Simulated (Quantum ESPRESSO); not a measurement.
Output of a Quantum ESPRESSO run (abridged):

```
     Presently no symmetry can be used with electric field
     G-vector sticks info
     --------------------
     sticks:   dense  smooth     PW     G-vecs:    dense   smooth      PW
     Sum         637     499    163                57631    41349    7865

     bravais-lattice index     =            0
     lattice parameter (alat)  =       6.0262  a.u.
     unit-cell volume          =     864.9016 (a.u.)^3
     number of atoms/cell      =            4
     number of atomic types    =            2
     number of electrons       =        48.00
     number of Kohn-Sham states=           29
     kinetic-energy cutoff     =      50.0000  Ry
     charge density cutoff     =     250.0000  Ry
     scf convergence threshold =      1.0E-10
     mixing beta               =       0.3000
     number of iterations used =            8  local-TF  mixing
     Exchange-correlation= SLA  PW   PBE  PBE
                           (   1   4   3   4   0   0   0)

     crystal axes: (cart. coord. in units of alat)
               a(1) = (   1.000000   0.000000   0.000000 )
               a(2) = (  -0.500000   0.866025   0.000000 )
               a(3) = (   0.000000   0.000000   4.563568 )

     reciprocal axes: (cart. coord. in units 2 pi/alat)
               b(1) = (  1.000000  0.577350 -0.000000 )
               b(2) = (  0.000000  1.154701  0.000000 )
               b(3) = (  0.000000 -0.000000  0.219127 )

     ./ga_pbe_v1.4.uspp.F.UPF
     Pseudo is Ultrasoft + core correction, Zval = 19.0
     Using radial grid of  871 points,  6 beta functions with:
     Q(r) pseudized with  8 coefficients,  rinner =    1.250   1.250   1.250
                                                       1.250   1.250

     ./n_pbe_v1.2.uspp.F.UPF
     Pseudo is Ultrasoft + core correction, Zval =  5.0
     Using radial grid of  729 points,  4 beta functions with:
     Q(r) pseudized with  8 coefficients,  rinner =    0.900   0.900   0.900

     atomic species   valence    mass     pseudopotential
     Ga               19.00    69.72300     Ga( 1.00)
     N                 5.00    14.00700     N ( 1.00)

     No symmetry found

   Cartesian axes

     site n.     atom                  positions (alat units)
         1        Ga     tau(   1) = (   0.4989065   0.2834631   1.5738059  )
         2        Ga     tau(   2) = (   0.0024475   0.5723085   2.3828855  )
         3        N      tau(   3) = (   0.4988350   0.2988393   2.1739744  )
         4        N      tau(   4) = (  -0.0001900   0.5774397   2.9964709  )

     number of k points=    20  Marzari-Vanderbilt smearing, width (Ry)=  0.0073
                       cart. coord. in units 2pi/alat
        k(    1) = (   0.0000000   0.0000000   0.0000000), wk =   0.0555556
        k(    2) = (   0.0000000   0.1924501   0.0000000), wk =   0.1111111
        k(    3) = (   0.0000000   0.3849002   0.0000000), wk =   0.1111111
   [... 17 lines left out ...]

     Dense  grid:    57631 G-vectors     FFT dimensions: (  32,  32, 144)

     Smooth grid:    41349 G-vectors     FFT dimensions: (  27,  27, 125)

     Initial potential from superposition of free atoms

     starting charge      46.0000, renormalised to      48.0000

     negative rho (up, down):  1.921E-04 0.000E+00

     Adding external electric field

     Computed dipole along edir(3) :
        Dipole               -1.5900 Ry au,         -4.0414 Debye
        Dipole field         -0.0231 Ry au,

        Potential amp.        1.2071 Ry
        Total length         26.1259 bohr

     Self-consistent Calculation

     iteration #  1     ecut=    50.00 Ry     beta= 0.30
     Davidson diagonalization with overlap
     ethr =  1.00E-02,  avg # of iterations =  6.7

     negative rho (up, down):  9.640E-02 0.000E+00

     Adding external electric field

     Computed dipole along edir(3) :
        Dipole                2.3681 Ry au,          6.0192 Debye
        Dipole field          0.0344 Ry au,

        Potential amp.       -1.7978 Ry
        Total length         26.1259 bohr

     total energy              =    -861.40243319 Ry
     estimated scf accuracy    <     124.56016414 Ry

     iteration #  2     ecut=    50.00 Ry     beta= 0.30
     Davidson diagonalization with overlap
     ethr =  1.00E-02,  avg # of iterations =  5.0

     negative rho (up, down):  4.202E-02 0.000E+00

     Adding external electric field

     Computed dipole along edir(3) :
        Dipole                0.6524 Ry au,          1.6583 Debye
        Dipole field          0.0095 Ry au,

        Potential amp.       -0.4953 Ry
        Total length         26.1259 bohr

     total energy              =    -869.80175573 Ry
     estimated scf accuracy    <      44.49476945 Ry

     iteration #  3     ecut=    50.00 Ry     beta= 0.30
     Davidson diagonalization with overlap
     ethr =  1.00E-02,  avg # of iterations =  2.5

     negative rho (up, down):  3.721E-02 0.000E+00

     Adding external electric field

     Computed dipole along edir(3) :
        Dipole                0.3072 Ry au,          0.7809 Debye
        Dipole field          0.0045 Ry au,

        Potential amp.       -0.2332 Ry
        Total length         26.1259 bohr

     total energy              =    -870.64640377 Ry
     estimated scf accuracy    <       3.96547291 Ry

   [... 21 blocks of this kind left out ...]

     iteration # 25     ecut=    50.00 Ry     beta= 0.30
     Davidson diagonalization with overlap
     ethr =  1.80E-12,  avg # of iterations =  2.0

     negative rho (up, down):  1.124E-04 0.000E+00

     Adding external electric field

     Computed dipole along edir(3) :
        Dipole               -0.3538 Ry au,         -0.8994 Debye
        Dipole field         -0.0051 Ry au,

        Potential amp.        0.2686 Ry
        Total length         26.1259 bohr

     total energy              =    -870.62839074 Ry
     estimated scf accuracy    <          1.5E-10 Ry

     iteration # 26     ecut=    50.00 Ry     beta= 0.30
     Davidson diagonalization with overlap
     ethr =  3.21E-13,  avg # of iterations =  4.2

     negative rho (up, down):  1.122E-04 0.000E+00

     Adding external electric field

     Computed dipole along edir(3) :
        Dipole               -0.3538 Ry au,         -0.8994 Debye
        Dipole field         -0.0051 Ry au,

        Potential amp.        0.2686 Ry
        Total length         26.1259 bohr

     End of self-consistent calculation

          k = 0.0000 0.0000 0.0000 (  5149 PWs)   bands (ev):

   -94.2160 -94.2151 -94.0968 -93.2978 -93.2828 -93.2697 -16.3157 -14.6037
   -14.6035 -14.4698 -14.4643 -14.4546 -14.2313 -13.9308 -13.9044 -13.6598
   -13.6591 -12.2666  -7.5852  -3.9092  -1.5080  -1.2953  -1.0343   0.6618
     0.6701   2.1972   4.0941   6.2760   6.9488

          k = 0.0000 0.1925 0.0000 (  5142 PWs)   bands (ev):

   -94.2161 -94.2152 -94.0968 -93.2980 -93.2828 -93.2697 -16.1629 -14.6136
   -14.5730 -14.4849 -14.4685 -14.4282 -14.2023 -13.8893 -13.7753 -13.6596
   -13.6453 -12.1042  -7.1555  -3.9483  -2.5582  -1.8736  -0.9179   0.0228
     0.5682   3.0785   4.7406   5.9477   7.0588

   [... 18 blocks of this kind left out ...]

     the Fermi energy is    -0.0968 ev

!    total energy              =    -870.62839074 Ry
     estimated scf accuracy    <          3.2E-11 Ry
     smearing contrib. (-TS)   =      -0.00077813 Ry
     internal energy E=F+TS    =    -870.62761261 Ry

     The total energy is F=E-TS. E is the sum of the following terms:
     one-electron contribution =   -2393.83979927 Ry
     hartree contribution      =    1202.07817552 Ry
     xc contribution           =    -107.37751589 Ry
     ewald contribution        =     428.50970794 Ry
     electric field correction =       0.00181910 Ry

     convergence has been achieved in  26 iterations

     negative rho (up, down):  1.122E-04 0.000E+00

     Forces acting on atoms (cartesian axes, Ry/au):

     atom    1 type  1   force =     0.00012040    0.00084749   -0.02472161
     atom    2 type  1   force =    -0.00596461    0.01885885    0.04254445
     atom    3 type  2   force =     0.00588442   -0.02025282   -0.00893056
     atom    4 type  2   force =    -0.00004022    0.00054648   -0.00889228

     Total force =     0.058456     Total SCF correction =     0.000059

   JOB DONE.
```

Problem. Reconstruct the input of this run.

Solution. Other spellings and defaults could give the same log, and not every line can be read from it. The input that was run (DFT, PBE, plane waves, GBRV 1.5 ultrasoft (PBE) pseudopotentials):

```fortran
&CONTROL
    calculation = 'scf'
    prefix = 'GaN'
    outdir = './tmp'
    pseudo_dir = './'
    tprnfor = .true.
    tefield = .true.
    dipfield = .true.
/
&SYSTEM
    ibrav = 0
    nat = 4
    ntyp = 2
    ecutwfc = 50
    ecutrho = 250
    occupations = 'smearing'
    smearing = 'cold'
    degauss = 0.0073499
    edir = 3
    emaxpos = 0.971
    eopreg = 0.05
    eamp = 0.0
/
&ELECTRONS
    conv_thr = 1.0d-10
    mixing_beta = 0.3
    mixing_mode = 'local-TF'
/
ATOMIC_SPECIES
Ga    69.7230  ga_pbe_v1.4.uspp.F.UPF
N     14.0070  n_pbe_v1.2.uspp.F.UPF
CELL_PARAMETERS {angstrom}
   3.188930000     0.000000000     0.000000000
  -1.594465000     2.761694000     0.000000000
   0.000000000     0.000000000    14.552900000
ATOMIC_POSITIONS {crystal}
Ga    0.662564000    0.327315000    0.344863000
Ga    0.332870000    0.660845000    0.522154000
N     0.671370000    0.345070000    0.476376000
N     0.333195000    0.666770000    0.656607000
K_POINTS {automatic}
6 6 1  0 0 0
```

The starting cell comes from a database of computed structures (which also holds hypothetical and non-ambient phases and stackings), without a prior relaxation at this level. The slab is cut from that crystal, and its faces are unrelaxed. Its atoms were displaced at random. Spin polarisation is off, though cut faces can carry moments; the slab shows no gap. Forces in this geometry exceed 1 eV/Å.
